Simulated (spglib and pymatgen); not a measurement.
# Ce$_{2}$SnSe$_{4}$ structure problem

```cif
data_Ce8Se16Sn4
_chemical_formula_sum 'Ce8 Sn4 Se16'
_space_group_name_H-M_alt 'Pnma'
_space_group_IT_number 62
_space_group_name_Hall '-P 2ac 2n'
_cell_length_a 12.27405
_cell_length_b 4.29976
_cell_length_c 15.31692
_cell_angle_alpha 90.000
_cell_angle_beta 90.000
_cell_angle_gamma 90.000
loop_
_atom_site_label
_atom_site_type_symbol
_atom_site_symmetry_multiplicity
_atom_site_Wyckoff_symbol
_atom_site_fract_x
_atom_site_fract_y
_atom_site_fract_z
_atom_site_occupancy
Ce1 Ce 4 c 0.10386 0.25000 0.59604 1
Ce2 Ce 4 c 0.06213 0.25000 0.10289 1
Sn1 Sn 4 c 0.23647 0.25000 0.83813 1
Se1 Se 4 c 0.05710 0.25000 0.40962 1
Se2 Se 4 c 0.01772 0.25000 0.78798 1
Se3 Se 4 c 0.34180 0.25000 0.48846 1
Se4 Se 4 c 0.26606 0.25000 0.19621 1
```

**Question.** Compute the powder pattern for Fe Kα radiation (λ = 1.93735 Å).

**Answer.** Simulated powder pattern, Fe Kα, λ = 1.93735 Å (kinematic, ideal powder, no thermal factors, no anomalous dispersion; the 30 strongest lines at most, above 1 %, up to 2θ = 90°):

```json
[
 {"2θ (°)": "23.34", "d (Å)": "4.789", "I/Imax (%)": "13", "hkl": "(202)"},
 {"2θ (°)": "29.31", "d (Å)": "3.829", "I/Imax (%)": "26", "hkl": "(004)"},
 {"2θ (°)": "31.14", "d (Å)": "3.609", "I/Imax (%)": "51", "hkl": "(302)"},
 {"2θ (°)": "31.35", "d (Å)": "3.586", "I/Imax (%)": "26", "hkl": "(112)"},
 {"2θ (°)": "31.93", "d (Å)": "3.521", "I/Imax (%)": "54", "hkl": "(210)"},
 {"2θ (°)": "35.32", "d (Å)": "3.193", "I/Imax (%)": "16", "hkl": "(303)"},
 {"2θ (°)": "35.51", "d (Å)": "3.177", "I/Imax (%)": "100", "hkl": "(113)"},
 {"2θ (°)": "38.04", "d (Å)": "2.972", "I/Imax (%)": "18", "hkl": "(105)"},
 {"2θ (°)": "38.89", "d (Å)": "2.910", "I/Imax (%)": "30", "hkl": "(311)"},
 {"2θ (°)": "39.04", "d (Å)": "2.899", "I/Imax (%)": "58", "hkl": "(213)"},
 {"2θ (°)": "39.76", "d (Å)": "2.848", "I/Imax (%)": "40", "hkl": "(402)"},
 {"2θ (°)": "40.71", "d (Å)": "2.785", "I/Imax (%)": "33", "hkl": "(114)"},
 {"2θ (°)": "43.89", "d (Å)": "2.592", "I/Imax (%)": "74", "hkl": "(214)"},
 {"2θ (°)": "44.41", "d (Å)": "2.563", "I/Imax (%)": "18", "hkl": "(313)"},
 {"2θ (°)": "45.64", "d (Å)": "2.498", "I/Imax (%)": "54", "hkl": "(410)"},
 {"2θ (°)": "48.53", "d (Å)": "2.357", "I/Imax (%)": "41", "hkl": "(206)"},
 {"2θ (°)": "53.14", "d (Å)": "2.166", "I/Imax (%)": "15", "hkl": "(306)"},
 {"2θ (°)": "53.27", "d (Å)": "2.161", "I/Imax (%)": "17", "hkl": "(116)"},
 {"2θ (°)": "53.56", "d (Å)": "2.150", "I/Imax (%)": "63", "hkl": "(020)"},
 {"2θ (°)": "54.61", "d (Å)": "2.111", "I/Imax (%)": "22", "hkl": "(511)"},
 {"2θ (°)": "55.90", "d (Å)": "2.067", "I/Imax (%)": "38", "hkl": "(216)"},
 {"2θ (°)": "56.28", "d (Å)": "2.054", "I/Imax (%)": "28", "hkl": "(512)"},
 {"2θ (°)": "61.34", "d (Å)": "1.899", "I/Imax (%)": "16", "hkl": "(603)"},
 {"2θ (°)": "63.27", "d (Å)": "1.847", "I/Imax (%)": "15", "hkl": "(322)"},
 {"2θ (°)": "64.94", "d (Å)": "1.804", "I/Imax (%)": "16", "hkl": "(604)"},
 {"2θ (°)": "65.72", "d (Å)": "1.785", "I/Imax (%)": "13", "hkl": "(416)"},
 {"2θ (°)": "68.74", "d (Å)": "1.716", "I/Imax (%)": "17", "hkl": "(422)"},
 {"2θ (°)": "75.16", "d (Å)": "1.588", "I/Imax (%)": "24", "hkl": "(226)+(712)"},
 {"2θ (°)": "85.78", "d (Å)": "1.423", "I/Imax (%)": "14", "hkl": "(623)"},
 {"2θ (°)": "89.00", "d (Å)": "1.382", "I/Imax (%)": "15", "hkl": "(624)"}
]
```

Coordinates from mp-1006368 of the Materials Project (computed, not measured). By spglib and pymatgen, symprec 0.01 Å.
